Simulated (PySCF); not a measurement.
Gas-phase reaction: HOI + H₂O ⇌ HI + H₂O₂

Energies from PySCF (xtb for GFN2), thermal terms from the rigid-rotor harmonic-oscillator model, ideal gas at 1 bar. S°(298 K) at PBE0/def2-TZVP differs from the NASA 1993 table for H₂O₂ (-8 J/mol/K); whether the harmonic model or the table's entry is off was not settled. † marks an energy on the PBE0/def2-TZVP geometry and frequencies; other levels use their own. All species are closed-shell singlets. B3LYP is the form with VWN-RPA correlation. I: scalar-relativistic def2 core potential, no spin-orbit coupling. No R ln 2 is added for the mirror-image form of H₂O₂. The harmonic model lacks anharmonicity and excited electronic states, which grow with temperature; levels with a mode under 35 cm⁻¹ are left out. Internal rotation in H₂O₂ is treated as a harmonic vibration of one conformer, which makes the entropy rough. Warning, point group unlike the PBE0 one: H₂O₂ (GFN2-xTB).

ΔH° and ΔS° at 298 K: B3LYP/def2-TZVP† 175 kJ, -10 J/K; GFN2-xTB 101 kJ, -8 J/K; M06-2X/def2-TZVP† 179 kJ, -10 J/K.

Question: With the heat capacities included, give log10 K (1 bar) at 800, 1200, 1800, 2000, 2500 K from B3LYP/def2-TZVP†, GFN2-xTB, M06-2X/def2-TZVP†.

Answer: 
| T (K) | B3LYP/def2-TZVP† | GFN2-xTB | M06-2X/def2-TZVP† |
|---|---|---|---|
| 800 | -12.0 | -7.0 | -12.2 |
| 1200 | -8.1 | -4.8 | -8.3 |
| 1800 | -5.5 | -3.2 | -5.6 |
| 2000 | -5.0 | -2.9 | -5.1 |
| 2500 | -4.0 | -2.3 | -4.1 |
